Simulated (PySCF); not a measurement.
Gas-phase reaction: Si(NH2)4 + N2 → 3 N2H2 + SiH2

Energies from PySCF, thermal terms from the rigid-rotor harmonic-oscillator model, ideal gas at 1 bar. † marks an energy on the PBE0/def2-TZVP geometry and frequencies; other levels use their own. 6-31G* has spherical d functions here. All species are closed-shell singlets. B3LYP is the form with VWN-RPA correlation. Si(NH2)4: computed as isolated molecules; such fragments, hydroxides, amides, oligomers or adducts are transient or little studied in the gas. The harmonic model lacks anharmonicity and excited electronic states, which grow with temperature; levels with a mode under 35 cm⁻¹ are left out. Internal rotation in Si(NH2)4 is treated as a harmonic vibration of one conformer, which makes the entropy rough.

ΔH° and ΔS° at 298 K: B3LYP/6-31G* 1091 kJ, 336 J/K; B3LYP/def2-TZVP† 1169 kJ, 334 J/K; BLYP/def2-TZVP† 1104 kJ, 334 J/K; HF/6-31G* 1159 kJ, 339 J/K.

With the heat capacities included, give log10 K (1 bar) at 600, 1000, 1400, 1600, 2000 K from B3LYP/6-31G*, B3LYP/def2-TZVP†, BLYP/def2-TZVP†, HF/6-31G*.


```csv
T (K),B3LYP/6-31G*,B3LYP/def2-TZVP†,BLYP/def2-TZVP†,HF/6-31G*
600,-77.9,-84.7,-79.1,-83.6
1000,-40.5,-44.7,-41.3,-43.9
1400,-24.7,-27.8,-25.3,-27.1
1600,-19.8,-22.5,-20.4,-21.9
2000,-13.1,-15.2,-13.5,-14.7
```
